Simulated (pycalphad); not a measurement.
Source of the numbers: pycalphad with the COST 507 light-alloy database (1999); pressure 1 atm. The database dates from 1999; later assessments differ in places, in temperatures and in the compounds included. Diffusion is slow at the low end, where real alloys seldom reach equilibrium.

### Question
How does the equilibrium phase assembly of Al-1.004Mg-21.49Cu (wt.%) change on cooling from 827 °C to 107 °C?

### Answer
```tsv
T (°C)	phases above	phases below
591.9	liquid	fcc + liquid
540.0	fcc + liquid	ALCU_THETA + fcc + liquid
522.2	ALCU_THETA + fcc + liquid	ALCU_THETA + fcc
424.7	ALCU_THETA + fcc	ALCU_THETA + fcc + SPHASE
```
Changes were sought between steps of 40 K, so a narrower field can be missed.

Database names, with the compositions (at.%) that they take in these runs: ALCU_THETA: Al 67 Cu 32; SPHASE: Al 50 Mg 25 Cu 25.
